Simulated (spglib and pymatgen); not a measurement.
Space group R3m, hexagonal axes (No. 160); a = b = 3.2752 Å, c = 16.0849 Å, α = β = 90.00°, γ = 120.00°

```tsv
atom	site	symmetry	x	y	z
Zr	3a	3m	0.0000	0.0000	0.4987
Hf	3a	3m	0.0000	0.0000	0.0010
C	3a	3m	0.0000	0.0000	0.7479
N	3a	3m	0.0000	0.0000	0.2524
```

### Question
Compute the powder pattern for Ag Kα radiation (λ = 0.560885 Å).

### Answer
Simulated powder pattern, Ag Kα, λ = 0.560885 Å (kinematic, ideal powder, no thermal factors, no anomalous dispersion; the 30 strongest lines at most, above 1 %, up to 2θ = 30°):

| 2θ (°) | I/Imax (%) | hkl |
|---|---|---|
| 6.00 | 19 | (0003) |
| 11.52 | 13 | (1 0 -1 1) |
| 12.01 | 33 | (0006) |
| 12.04 | 100 | (0 1 -1 2) |
| 13.90 | 99 | (1 0 -1 4) |
| 15.15 | 7.0 | (0 1 -1 5) |
| 18.06 | 1.5 | (0009) |
| 18.07 | 4.8 | (1 0 -1 7) |
| 19.69 | 37 | (0 1 -1 8) |
| 19.72 | 37 | (1 1 -2 0) |
| 20.63 | 6.5 | (1 1 -2 3) |
| 22.90 | 2.4 | (0 2 -2 1) |
| 23.12 | 18 | (1 0 -1 10) |
| 23.15 | 36 | (1 1 -2 6) |
| 23.17 | 18 | (2 0 -2 2) |
| 24.15 | 6.7 | (0 0 0 12) |
| 24.21 | 20 | (0 2 -2 4) |
| 24.92 | 2.0 | (0 1 -1 11) |
| 24.96 | 1.8 | (2 0 -2 5) |
| 26.86 | 2.9 | (1 1 -2 9) |
| 26.87 | 1.6 | (0 2 -2 7) |
| 28.01 | 13 | (2 0 -2 8) |
| 28.63 | 1.2 | (1 0 -1 13) |

The structure is the DFT-relaxed one (GGA, GGA+U or r2SCAN) of Materials Project entry mp-1224228. (spglib and pymatgen; tolerance 0.01 Å.)
